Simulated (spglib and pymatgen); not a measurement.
Simulated powder pattern, Co Kα, λ = 1.79026 Å (kinematic, ideal powder, no thermal factors, no anomalous dispersion; the 14 strongest lines at most, above 1 %, up to 2θ = 90°):

```
2θ (°)  I/Imax (%)
------  ----------
27.87           30
28.68           40
30.24           77
30.28          100
32.96           53
36.52           20
40.84           72
42.95           26
43.69           35
45.34           45
50.83           20
53.34           33
54.68           19
62.55           22
```

Q: Which structure gives this pattern?
A) PbS, R3m, hexagonal axes (No. 160), a = b = 4.2253 Å, c = 10.3558 Å, α = β = 90.00°, γ = 120.00°
B) Sm2Zn17, R-3m, hexagonal axes (No. 166), a = b = 8.9168 Å, c = 13.0105 Å, α = β = 90.00°, γ = 120.00°
C) Sm2S3, Pnma (No. 62), a = 7.4345 Å, b = 3.9884 Å, c = 15.4744 Å, α = β = γ = 90.00°
D) Bi2S3, Pnma (No. 62), a = 11.5936 Å, b = 3.9978 Å, c = 11.1606 Å, α = β = γ = 90.00°

A: C, Sm2S3, Pnma (No. 62), a = 7.4345 Å, b = 3.9884 Å, c = 15.4744 Å, α = β = γ = 90.00°

Other candidates: Sm2Zn17, DFT-relaxed, Materials Project mp-30712; Bi2S3, DFT-relaxed, Materials Project mp-22856; PbS, DFT-relaxed, Materials Project mp-1057015.

The structure is the DFT-relaxed one (GGA, GGA+U or r2SCAN) of Materials Project entry mp-1403. Analysis: spglib and pymatgen, 0.01 Å.
